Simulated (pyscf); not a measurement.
Structures and frequencies: ωB97X-D3(BJ)/def2-SVP in PySCF.

**Question.** Estimate by transition-state theory the rate constant of `[Cl][SnH3]` + `[SnH4]` → `[SnH3][SnH3]` + `[ClH]` (singlet surface; Cl–Sn, H–Sn broken, Sn–Sn, Cl–H formed) at 1200 K, with ωB97M-D3(BJ)/def2-TZVP energies (ideal gas, 1 atm, RRHO with modes under 100 cm⁻¹ raised to 100, one conformer, R ln 2 for chiral ones without a mode under 150 cm⁻¹; no tunnelling).

**Answer.** The electronic barrier is 46.9 kcal/mol and the thermal terms add +30.8, so ΔG‡ = 77.7 kcal/mol. With k_BT/h = 2.50e+13 s⁻¹ and RT = 2.385 kcal/mol, and a volume of 1.64e-19 cm³ per molecule at 1 atm, k = 2.9e-20 cm³ molecule⁻¹ s⁻¹. Wigner's tunnelling factor for 1045i cm⁻¹ would be 1.07. A shift of 1 kcal/mol in the barrier changes k by a factor 1.5. At the saddle there is also a short H–Sn contact that neither side keeps. This is the saddle that the search found; another between the same sides may lie lower. Elements past Kr carry the def2 core potentials, without spin-orbit coupling.
